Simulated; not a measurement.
Complexes with F (SMILES), at minima found by a random search and relaxed with B3LYP-D3(BJ)/def2-TZVP or GFN2-xTB; rigid monomers, counterpoise for basis-set methods; #1 marks a second minimum. Elements past Kr take the def2 small-core potentials, without spin–orbit coupling.

Comparison levels: MP2/CBS(aug-cc-pV(T+d)Z, aug-cc-pV(Q+d)Z) + ΔCCSD(T)/aug-cc-pV(D+d)Z for F[SiH2]F ··· F; MP2/CBS(aug-cc-pVDZ, aug-cc-pVTZ) + ΔCCSD(T)/aug-cc-pVDZ for C[Se]C ··· F, CCN ··· F, C[O][GaH2] ··· F, OB(O)O ··· F; MP2/CBS(def2-TZVPPD, def2-QZVPPD) + ΔCCSD(T)/def2-TZVPPD for [Cl][BiH2] ··· F, [SiH3][SeH] ··· F, [SnH4] ··· F. Frozen inner cores. CBS: X⁻³ on the correlation energy.

Codes: the unnamed code. Each number belongs to the level named with it.

Q: Order C[Se]C ··· F, [Cl][BiH2] ··· F, F[SiH2]F ··· F, CCN ··· F, C[O][GaH2] ··· F, [SiH3][SeH] ··· F, OB(O)O ··· F, [SnH4] ··· F by the interaction energy at the comparison level, lowest first.

A: CCN ··· F (-15.51 kcal/mol), C[O][GaH2] ··· F (-12.24 kcal/mol), OB(O)O ··· F (-8.59 kcal/mol), C[Se]C ··· F (-7.64 kcal/mol), [Cl][BiH2] ··· F (-6.43 kcal/mol), [SiH3][SeH] ··· F (-5.05 kcal/mol), F[SiH2]F ··· F (-3.87 kcal/mol), [SnH4] ··· F (-1.97 kcal/mol)
